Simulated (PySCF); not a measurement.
Gas-phase reaction: CH₄ + 4 C₂H₂ (acetylene) = 3 C₃H₄ (allene)

Method: PySCF energies (xtb for GFN2) plus ideal-gas RRHO corrections (1 bar). The comparison is the NASA 1993 polynomial table, which mixes measured and estimated data. † marks an energy on the PBE0/def2-TZVP geometry and frequencies; other levels use their own. CCSD(T) freezes the core. All species are closed-shell singlets. B3LYP is the form with VWN-RPA correlation. CCSD(T) isn't extrapolated to the basis-set limit; its ΔH°(298 K) is -292.7 kJ in def2-SVP and -273.9 kJ in def2-TZVPP. The harmonic model lacks anharmonicity and excited electronic states, which grow with temperature; levels with a mode under 35 cm⁻¹ are left out.

ΔH° and ΔS° at 298 K: table -265 kJ, -259 J/K; B3LYP/def2-TZVP† -318 kJ, -260 J/K; BLYP/def2-TZVP† -305 kJ, -260 J/K; CCSD(T)/def2-SVP† -293 kJ, -260 J/K; GFN2-xTB -309 kJ, -260 J/K; HF/def2-TZVP† -255 kJ, -260 J/K.

Task: With the heat capacities included, give log10 K at 500, 600, 800, 1800, 2000 K for each.

Result: 
| T (K) | table | B3LYP/def2-TZVP† | BLYP/def2-TZVP† | CCSD(T)/def2-SVP† | GFN2-xTB | HF/def2-TZVP† |
|---|---|---|---|---|---|---|
| 500 | 14.0 | 19.5 | 18.1 | 16.8 | 18.5 | 12.9 |
| 600 | 9.3 | 13.9 | 12.7 | 11.6 | 13.0 | 8.3 |
| 800 | 3.4 | 6.8 | 5.9 | 5.1 | 6.2 | 2.6 |
| 1800 | -6.5 | -4.9 | -5.3 | -5.6 | -5.0 | -6.7 |
| 2000 | -7.2 | -5.8 | -6.1 | -6.4 | -5.9 | -7.4 |
Ten kJ in ΔG° is worth 1.04 decades in K at 500 K and 0.26 at 2000 K. Holding ΔH° and ΔS° at their 298 K values would give -6.6 (table), -5.2 (B3LYP/def2-TZVP†), -5.6 (BLYP/def2-TZVP†) at 2000 K.
